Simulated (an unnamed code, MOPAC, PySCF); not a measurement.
Scan of H2B, doublet: symmetric bend, bond length relaxed. Scanned: H-B-H angle. Other coordinates (B-H bond length) were minimised at PBE0/def2-TZVP.

Cartesian coordinates as functions of the variables (Å; names that start with a are angles):
```
B  0  0  0
H  r*sin(a/2)  0  r*cos(a/2)
H  -r*sin(a/2)  0  r*cos(a/2)
```

Levels: UKS-BP86/6-31G* = unrestricted BP86/6-31G*, spherical d (PySCF); AM1, unrestricted, heats of formation (MOPAC); UHF/6-31G* = PySCF with unrestricted Hartree-Fock/6-31G*, spherical d; UKS-BLYP/aug-cc-pVDZ = unrestricted BLYP/aug-cc-pVDZ run with the unnamed code; CASSCF(5,6)/aug-cc-pVDZ (unnamed code); FCI/aug-cc-pVDZ = full CI/aug-cc-pVDZ, frozen core (unnamed code).

Energies in eV, each method relative to its own lowest point.

| a / ° | UKS-BP86/6-31G* | AM1 | UHF/6-31G* | UKS-BLYP/aug-cc-pVDZ | CASSCF(5,6)/aug-cc-pVDZ | FCI/aug-cc-pVDZ |
|---|---|---|---|---|---|---|
| 172.18 | 0.307 | 0.850 | 0.454 | 0.254 | 0.382 | 0.351 |
| 161.67 | 0.236 | 0.504 | 0.346 | 0.192 | 0.289 | 0.264 |
| 152.03 | 0.146 | 0.261 | 0.212 | 0.114 | 0.176 | 0.158 |
| 139.80 | 0.041 | 0.063 | 0.061 | 0.028 | 0.050 | 0.042 |
| 130.66 | 0.000 | 0.000 | 0.000 | 0.000 | 0.000 | 0.000 |
| 120.12 | 0.019 | 0.024 | 0.012 | 0.032 | 0.014 | 0.024 |
| 108.74 | 0.143 | 0.173 | 0.151 | 0.166 | 0.137 | 0.160 |
| 102.05 | 0.276 | 0.327 | 0.303 | 0.302 | 0.269 | 0.301 |
| 89.53 | 0.662 | 0.765 | 0.749 | 0.687 | 0.655 | 0.706 |
| 82.48 | 0.969 | — | 1.103 | 0.987 | 0.960 | 1.020 |
| 71.76 | 1.574 | — | 1.802 | 1.568 | 1.561 | 1.627 |
| 60 | 2.443 | — | 2.805 | 2.392 | 2.433 | 2.487 |

Order the methods in the basis of the full CI by their root-mean-square error against it, after the best constant shift.

CASSCF(5,6)/aug-cc-pVDZ 0.0331, UKS-BLYP/aug-cc-pVDZ 0.0370 (eV).

Dashes: no converged value, or the column stops at the first point that the program doubted or that broke a chosen test of continuity, which isn't proof of a fault.

The scan ran from 180.0 to 60.0; beyond the range shown the relaxed coordinates jump or full CI changes its symmetry label.
